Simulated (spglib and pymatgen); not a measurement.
K₅La₄Si₄O₁₆F: tetragonal, a = 12.5982 Å, b = 12.5982 Å, c = 5.5703 Å, α = 90.00°, β = 90.00°, γ = 90.00°.

**Question.** Give the spacings of the planes (102) and (2 1 -2) and the angle between them.

**Answer.** d(102) = 2.719 Å, d(2 1 -2) = 2.497 Å, angle between normals 142.2°; both lie in the zone [-2 6 1].

**Question.** Give the spacings of the planes (1 -2 1) and (313) and the angle between them.

**Answer.** d(1 -2 1) = 3.961 Å, d(313) = 1.683 Å, angle between normals 46.6°; both lie in the zone [-1 0 1].

**Question.** Give the spacings of the planes (3 -1 -2) and (323) and the angle between them.

**Answer.** d(3 -1 -2) = 2.283 Å, d(323) = 1.640 Å, angle between normals 124.0°; both lie in the zone [1 -15 9].

The structure is the DFT-relaxed one (GGA, GGA+U or r2SCAN) of Materials Project entry mp-866662. Worked out with spglib and pymatgen to 0.01 Å.
